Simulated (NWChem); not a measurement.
System: C₄H₄OS; SMILES C=C1SCC1=O

```xyz
10

C      2.0879    -0.3357     0.0000
C      0.7893    -0.0255     0.0000
S     -0.1570     1.4786     0.0000
C     -1.4838     0.2019     0.0000
C     -0.4231    -0.9025     0.0000
O     -0.5406    -2.0919     0.0000
H      2.8770     0.4190     0.0000
H      2.3703    -1.3918     0.0000
H     -2.1164     0.2103    -0.9005
H     -2.1164     0.2103     0.9005
```
Atoms are numbered in this order, from 1.

Results from NWChem. Pople sets run with spherical d functions. Structure relaxed at the PBE0/def2-SVP level. Level PBE/6-31G*: energy and gradient on several grids; changes count from the extra-fine grid, which is no exact limit either.

| grid | size of the energy change (μHa) | largest change of a gradient component (μHa/bohr) |
|---|---|---|
| xcoarse | 100 | 6000 |
| coarse | 70 | 300 |
| medium | < 10 | < 30 |
| fine | < 10 | < 30 |
| xfine | < 10 | < 30 |
